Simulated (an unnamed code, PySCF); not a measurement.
Gas-phase reaction in SMILES: C1=CCC=C1 [cyclopenta-1,3-diene] + 7 [H][H] (H2) -> 5 C (CH4)
Structures are relaxed separately at B3LYP-D3(BJ)/def2-TZVP in the unnamed code, one conformer each, not searched for the lowest. Frequencies are from the unnamed code or PySCF. Unstable Hartree-Fock reference: C1=CCC=C1.

Quantity: energy of full hydrogenation (0 K, with B3LYP-D3(BJ) harmonic zero-point energies), in kcal/mol. Valence correlation only, unless marked. No spin-orbit coupling. No relativistic terms. CBS marks a two-point X^-3 extrapolation of the correlation energy; Hartree-Fock from the larger set. [CCSD(T)-MP2]/basis is that difference in the basis named.

| level | program | energy of full hydrogenation (kcal/mol) |
|---|---|---|
| HF-D4/def2-TZVPD | PySCF + dftd4 | -125.6 |
| SVWN5/def2-TZVPD | unnamed code | ___ |
| BLYP-D3(BJ)/def2-TZVPD | unnamed code + dftd3 | -106.7 |
| r2SCAN/def2-TZVPD | unnamed code | ___ |
| PBE0/STO-3G | unnamed code | -159.6 |
| PBE0-D3(BJ)/def2-TZVPD | unnamed code + dftd3 | -123.3 |
| PBE0/def2-QZVPP | unnamed code | ___ |
| TPSSh/def2-TZVPD | PySCF | ___ |
| B2GP-PLYP-D4/def2-TZVPD | unnamed code + dftd4 | -116.8 |
| RPA@PBE/cc-pVTZ | unnamed code | -113.2 |
| CCSD(T) with core electrons/cc-pwCVTZ | unnamed code | -117.5 |
| RI-MP2/CBS(aug-cc-pVTZ,aug-cc-pVQZ)+[CCSD(T)-MP2]/aug-cc-pVTZ | unnamed code | -115.7 |

### Question
Some entries are withheld; supply them.

### Answer

- SVWN5/def2-TZVPD, energy of full hydrogenation (kcal/mol): -124.3
- r2SCAN/def2-TZVPD, energy of full hydrogenation (kcal/mol): -118.3
- PBE0/def2-QZVPP, energy of full hydrogenation (kcal/mol): -126.7
- TPSSh/def2-TZVPD, energy of full hydrogenation (kcal/mol): -114.6
